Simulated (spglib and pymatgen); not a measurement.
**AlH3: a form to analyse**

AlH$_{3}$: orthorhombic, a = 5.3791 Å, b = 7.3404 Å, c = 5.7477 Å, α = 90.00°, β = 90.00°, γ = 90.00°.

### Question
Compute d for (3 -1 1) and (1 -1 3) and their interplanar angle.

### Answer
d(3 -1 1) = 1.667 Å, d(1 -1 3) = 1.753 Å, angle between normals 51.5°; both lie in the zone [-1 -4 -1].

### Question
Give the spacings of the planes (-1 0 3) and (3 -2 2) and the angle between them.

### Answer
d(-1 0 3) = 1.805 Å, d(3 -2 2) = 1.405 Å, angle between normals 78.6°; both lie in the zone [6 11 2].

### Question
Compute d for (-1 3 2) and (331) and their interplanar angle.

### Answer
d(-1 3 2) = 1.760 Å, d(331) = 1.403 Å, angle between normals 72.2°; both lie in the zone [-3 7 -12].

The structure is the DFT-relaxed one (GGA, GGA+U or r2SCAN) of Materials Project entry mp-570130. Worked out with spglib and pymatgen to 0.01 Å.
